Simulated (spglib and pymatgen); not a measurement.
## Cr3Ru in Pm-3n

```cif
data_Cr6Ru2
_chemical_formula_sum 'Cr6 Ru2'
_space_group_name_H-M_alt 'Pm-3n'
_space_group_IT_number 223
_space_group_name_Hall '-P 4n 2 3'
_cell_length_a 4.63263
_cell_length_b 4.63263
_cell_length_c 4.63263
_cell_angle_alpha 90.000
_cell_angle_beta 90.000
_cell_angle_gamma 90.000
loop_
_atom_site_label
_atom_site_type_symbol
_atom_site_symmetry_multiplicity
_atom_site_Wyckoff_symbol
_atom_site_fract_x
_atom_site_fract_y
_atom_site_fract_z
_atom_site_occupancy
Cr1 Cr 6 c 0.00000 0.50000 0.25000 1
Ru1 Ru 2 a 0.00000 0.00000 0.00000 1
```

Problem. Describe the stacking of atomic layers parallel to (110) and the surface mesh of an ideal cut.

Solution. Surface mesh 4.633 Å × 6.552 Å, angle 90.0°, area 30.35 Å². The stacking repeats (up to a lateral shift) every 3.276 Å. Layers (atoms within 0.1 Å grouped), per mesh:

```json
[
 {"layer": "1", "height (Å)": "0.00", "atoms": "Cr2", "gap to next (Å)": "0.82"},
 {"layer": "2", "height (Å)": "0.82", "atoms": "Cr2", "gap to next (Å)": "0.82"},
 {"layer": "3", "height (Å)": "1.64", "atoms": "Ru2", "gap to next (Å)": "0.82"},
 {"layer": "4", "height (Å)": "2.46", "atoms": "Cr2", "gap to next (Å)": "0.82"}
]
```

Structure: Materials Project mp-1272, relaxed with DFT. (spglib and pymatgen; tolerance 0.01 Å.)
